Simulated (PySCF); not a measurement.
Gas-phase reaction: i-Si4H10 + 2 SiHCl2 + 2 SiCl4 = 4 H3SiSiCl3

Method: PySCF energies plus ideal-gas RRHO corrections (1 bar). † marks an energy on the PBE0/def2-TZVP geometry and frequencies; other levels use their own. 6-31G* has spherical d functions here. Open shells (unrestricted): SiHCl2 (multiplicity 2); the rest are closed-shell singlets. SiHCl2, H3SiSiCl3: computed as isolated molecules; such fragments, hydroxides, amides, oligomers or adducts are transient or little studied in the gas. The harmonic model lacks anharmonicity and excited electronic states, which grow with temperature; levels with a mode under 35 cm⁻¹ are left out. Internal rotation in i-Si4H10, H3SiSiCl3 is treated as a harmonic vibration of one conformer, which makes the entropy rough.

```tsv
level	ΔE electronic, kJ	ΔH°(298 K), kJ	ΔS°(298 K), J/K	ΔG°(1800 K), kJ
HF/6-31G*	-262	-254	-173	31
PBE/def2-SVP	-308	-300	-161	-37
PBE0/def2-SVP†	-310	-303	-160	-43
r2SCAN/def2-TZVP†	-300	-292	-160	-32
ωB97X-V/def2-TZVP†	-341	-334	-160	-73
```
ΔH° is lowest at ωB97X-V/def2-TZVP† and highest at HF/6-31G*. No reference value is set beside these.
